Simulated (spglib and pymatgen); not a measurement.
A powder of Ag is hexagonal.

Simulated powder pattern, Ag Kα, λ = 0.560885 Å (kinematic, ideal powder, no thermal factors, no anomalous dispersion; the 18 strongest lines at most, above 1 %, up to 2θ = 30°):

```csv
2θ (°),I/Imax (%)
12.72,24
13.70,26
14.46,100
18.74,16
22.13,19
24.30,21
25.61,3.0
26.12,22
26.54,16
27.61,3.1
29.16,3.9
```

### Question
Index the lines and give the lattice centring and cell parameters.

### Answer
Centring P, a = b = 2.922 Å, c = 4.702 Å, α = β = 90.00°, γ = 120.00°. Lines: 12.72° (1 0 -1 0), 13.70° (0002), 14.46° (1 0 -1 1), 18.74° (1 0 -1 2), 22.13° (1 1 -2 0), 24.30° (1 0 -1 3), 25.61° (2 0 -2 0), 26.12° (1 1 -2 2), 26.54° (2 0 -2 1), 27.61° (0004), 29.16° (2 0 -2 2). The structure behind the pattern has space group P6₃/mmc (No. 194); the lines alone need not fix it.

Coordinates from mp-10597 of the Materials Project (computed, not measured). Analysis: spglib and pymatgen, 0.01 Å.
